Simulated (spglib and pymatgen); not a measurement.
Space group P-3m1 (No. 164); a = b = 5.157 Å, c = 3.510 Å, α = β = 90.00°, γ = 120.00°

```
atom  site  symmetry       x       y       z
----  ----  --------  ------  ------  ------
La      1a      -3m.  0.0000  0.0000  0.0000
Hg      2d       3m.  0.3333  0.6667  0.4794
```

The cell is strained by -2 % along [111]; perpendicular directions and fractional coordinates are kept.

Question: Which space group has the crystal after this change?

Answer: Triclinic, point group -1 (order 2, from 12), Pearson symbol aP3. Sites in one of the equivalent settings:

Space group P-1 (No. 2); a = 3.488 Å, b = 5.087 Å, c = 5.139 Å, α = 60.34°, β = 89.47°, γ = 88.92°

| atom | site | symmetry | x | y | z |
|---|---|---|---|---|---|
| La | 1a | -1 | 0.0000 | 0.0000 | 0.0000 |
| Hg | 2i | 1 | 0.4794 | 0.3333 | 0.3333 |

The structure is the DFT-relaxed one (GGA, GGA+U or r2SCAN) of Materials Project entry mp-1062935. By spglib and pymatgen, symprec 0.01 Å.
